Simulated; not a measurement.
Related cells compared by their band gap.

Cell A: YBrO (P4/nmm), 6 atoms in the cell, the relaxed perfect crystal repeated, atoms not moved again; this is a cell whose start was taken from, or built on, an entry of a structure database, and that this text hasn't matched to a measured one, k-point mesh 8×8×4 on the run's own vectors.

Cell B: a slab of YBrO (P4/nmm) cut along (001), 6 atoms, square cell of 3.83 Å (14.7 Å²), symmetry P4/nmm within 0.02 Å, 5.6 Å thick under 15 Å of vacuum, in-plane vectors held at the crystal's; planes from bottom to top: Br | Y | O2 | Y | Br; all atoms within 0.5 Å of the crystal's sites, in a cell too small to show a reconstruction; the host is a cell whose start was taken from, or built on, an entry of a structure database, and that this text hasn't matched to a measured one; spin state with PBE: run without spin, k-point mesh 8×8×1.
```
YBrO
1.0
    3.83156     0.00000     0.00000
    0.00000     3.83156     0.00000
    0.00000     0.00000    20.64502
Y Br O
2 2 2
Direct
  0.50000   0.00000   0.55482
  0.00000   0.50000   0.44518
  0.50000   0.00000   0.36427
  0.00000   0.50000   0.63573
  0.00000   0.00000   0.50000
  0.50000   0.50000   0.50000
```

All numbers come from an electronic-structure code, plane waves with PAW, the program's default PAW set, cutoff 500 eV. The structures are at rest with PBE+D3(BJ), within the held lattices; other levels are single points on them. Neutral cells; Fermi-Dirac smearing of at most 0.05 eV in the solids, energies taken to zero width. The lattices are those relaxed with PBE+D3(BJ), so at other levels the solids can be strained. No structure search was made; lower ones may exist. No correction for cell size. Spin-orbit coupling is left out. A dispersion term ran beside these levels; it doesn't touch the electrons. Gaps are highest filled to lowest empty Kohn-Sham level on the run's k-point mesh, states of defects and surfaces included; edges off the mesh make the true gap smaller, and under 0.08 eV counts as none; a gap is called direct where the least direct separation is within 0.02 eV of it.

Q: Predict the band gap (eV) of each cell with r2SCAN.

A: 
```tsv
cell	r2SCAN
A	4.96
B	5.35
```

With r2SCAN the value of B exceeds that of A by 0.39 eV.
